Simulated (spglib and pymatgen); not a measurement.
Simulated powder pattern, Fe Kα, λ = 1.93735 Å (kinematic, ideal powder, no thermal factors, no anomalous dispersion; the 14 strongest lines at most, above 1 %, up to 2θ = 90°):

```
2θ (°)  I/Imax (%)
------  ----------
23.33           34
25.89           39
29.76           42
32.54          100
34.48           32
39.85           39
44.15           48
45.67           65
45.72           44
47.64           70
47.70           69
51.90           54
53.29           51
65.40           33
```

Problem. To which candidate does the pattern belong?
(A) Y3CuSiS7, P6₃ (No. 173), a = b = 9.9260 Å, c = 5.7073 Å, α = β = 90.00°, γ = 120.00°
(B) NaY3SiS7, P6₃ (No. 173), a = b = 9.9851 Å, c = 5.7561 Å, α = β = 90.00°, γ = 120.00°
(C) NaSm3SiS7, P6₃ (No. 173), a = b = 10.1915 Å, c = 5.7502 Å, α = β = 90.00°, γ = 120.00°

Solution. B, NaY3SiS7, P6₃ (No. 173), a = b = 9.9851 Å, c = 5.7561 Å, α = β = 90.00°, γ = 120.00°

Other candidates: NaSm3SiS7, DFT-relaxed, Materials Project mp-12485; Y3CuSiS7, DFT-relaxed, Materials Project mp-561173.

Structure: Materials Project mp-7220, relaxed with DFT. By spglib and pymatgen, symprec 0.01 Å.
